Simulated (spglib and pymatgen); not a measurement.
Space group P2₁/m (No. 11); a = 7.970 Å, b = 5.875 Å, c = 9.937 Å, α = γ = 90.00°, β = 111.50°

```tsv
atom	site	symmetry	x	y	z
K	2e	m	0.1475	0.2500	0.5416
K	2e	m	0.6680	0.7500	0.0463
K	2e	m	0.2045	0.7500	0.2129
Mn	2e	m	0.9249	0.2500	0.1645
Mn	2e	m	0.5527	0.2500	0.3496
O	2e	m	0.4028	0.2500	0.4232
O	2e	m	0.7534	0.2500	0.4755
O	4f	1	0.5284	0.0242	0.2493
O	2e	m	0.7201	0.2500	0.0353
O	2e	m	0.0743	0.2500	0.0854
O	4f	1	0.9498	0.0204	0.2677
```

Problem. Compute the powder pattern for Mo Kα radiation (λ = 0.71073 Å).

Solution. Simulated powder pattern, Mo Kα, λ = 0.71073 Å (kinematic, ideal powder, no thermal factors, no anomalous dispersion; the 30 strongest lines at most, above 1 %, up to 2θ = 45°):

| 2θ (°) | d (Å) | I/Imax (%) | hkl |
|---|---|---|---|
| 8.21 | 4.964 | 15 | (101) |
| 8.22 | 4.959 | 28 | (011) |
| 10.99 | 3.712 | 6.5 | (-1 1 2) |
| 11.30 | 3.609 | 15 | (-2 0 2) |
| 12.34 | 3.308 | 49 | (-1 0 3) |
| 12.38 | 3.296 | 100 | (-2 1 1) |
| 13.86 | 2.944 | 92 | (112) |
| 13.90 | 2.937 | 50 | (020) |
| 16.46 | 2.482 | 7.2 | (202) |
| 16.48 | 2.479 | 11 | (022)+(-1 0 4) |
| 16.99 | 2.406 | 9.1 | (-3 0 3) |
| 18.62 | 2.196 | 50 | (-1 2 3) |
| 18.63 | 2.195 | 21 | (301) |
| 20.53 | 1.994 | 25 | (-3 1 4) |
| 20.56 | 1.991 | 11 | (-4 0 2) |
| 23.25 | 1.764 | 9.3 | (015) |
| 23.32 | 1.759 | 9.7 | (321) |
| 23.33 | 1.757 | 12 | (-2 3 1) |
| 24.11 | 1.701 | 7.0 | (204)+(401) |
| 24.17 | 1.697 | 17 | (132) |
| 24.90 | 1.648 | 6.9 | (-4 2 2) |
| 27.94 | 1.472 | 20 | (224)+(421) |
| 28.00 | 1.469 | 12 | (040) |
| 28.55 | 1.441 | 8.9 | (-2 2 6) |
| 28.61 | 1.438 | 10 | (-3 3 4) |
| 28.62 | 1.438 | 7.4 | (510) |
| 30.70 | 1.342 | 6.7 | (-1 4 3)+(-5 0 6) |
| 31.79 | 1.298 | 6.8 | (-4 1 7) |
| 31.84 | 1.296 | 7.0 | (-5 2 5) |
| 33.85 | 1.221 | 6.6 | (341)+(-5 2 6) |

The structure is the DFT-relaxed one (GGA, GGA+U or r2SCAN) of Materials Project entry mp-1194415. By spglib and pymatgen, symprec 0.01 Å.
